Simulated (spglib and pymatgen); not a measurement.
**Rb3GaF6 in Fm-3m**

Space group Fm-3m (No. 225); a = 8.996 Å, b = 8.996 Å, c = 8.996 Å, α = 90.00°, β = 90.00°, γ = 90.00°

| atom | site | symmetry | x | y | z |
|---|---|---|---|---|---|
| Rb | 8c | -43m | 0.2500 | 0.2500 | 0.2500 |
| Rb | 4b | m-3m | 0.5000 | 0.5000 | 0.5000 |
| Ga | 4a | m-3m | 0.0000 | 0.0000 | 0.0000 |
| F | 24e | 4m.m | 0.0000 | 0.0000 | 0.2112 |

Task: Do the factor-group analysis of the Γ-point phonons.

Result: Point group m-3m, 10 atoms in the primitive cell, 30 modes. Γ = A1g + Eg + T1g + 2T2g + 5T1u + T2u. Acoustic: T1u. IR active: 4T1u. Raman active: A1g + Eg + 2T2g. Silent: T1g + T2u. (Labels as in phonopy's character tables, standard setting.)

Coordinates from mp-1113627 of the Materials Project (computed, not measured). (spglib and pymatgen; tolerance 0.01 Å.)
